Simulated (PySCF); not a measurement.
Gas-phase reaction: 4 CH₂ → C₄H₈ (isobutene)

Energies from PySCF (xtb for GFN2), thermal terms from the rigid-rotor harmonic-oscillator model, ideal gas at 1 bar. 'Table' is the NASA 1993 thermochemical table (part measured, part estimated). † marks an energy on the PBE0/def2-TZVP geometry and frequencies; other levels use their own. Open shells (unrestricted): CH₂ (multiplicity 3); the rest are closed-shell singlets. GFN2 has no spin-polarisation term. The table's entry may be an old estimate for CH₂ (not checked at source).

BLYP/def2-TZVP† gives ΔH°(298 K) = -1533.8 kJ.

**Question.** What does GFN2-xTB give, and where does the table lie?

**Answer.** GFN2-xTB: -2179.1 kJ. Table: -1572.3 kJ.
